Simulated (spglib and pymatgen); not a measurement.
**CeCuSi in P6₃/mmc**

Space group P6₃/mmc (No. 194); a = 4.1731 Å, b = 4.1731 Å, c = 8.1394 Å, α = 90.00°, β = 90.00°, γ = 120.00°

```csv
atom,site,symmetry,x,y,z
Ce,2a,-3m.,0.0000,0.0000,0.0000
Si,2d,-6m2,0.6667,0.3333,0.2500
Cu,2c,-6m2,0.3333,0.6667,0.2500
```

Question: What layers does a cut along (100) meet, and what is the surface unit cell?

Answer: Surface mesh 4.173 Å × 8.139 Å, angle 90.0°, area 33.97 Å². The stacking repeats (up to a lateral shift) every 3.614 Å. Layers (atoms within 0.1 Å grouped), per mesh:

```
layer  height (Å)  atoms  gap to next (Å)
-----  ----------  -----  ---------------
1            0.00  Cu Si             1.20
2            1.20  Cu Si             1.20
3            2.41    Ce2             1.20
```

Structure: Materials Project mp-22740, relaxed with DFT. (spglib and pymatgen; tolerance 0.01 Å.)
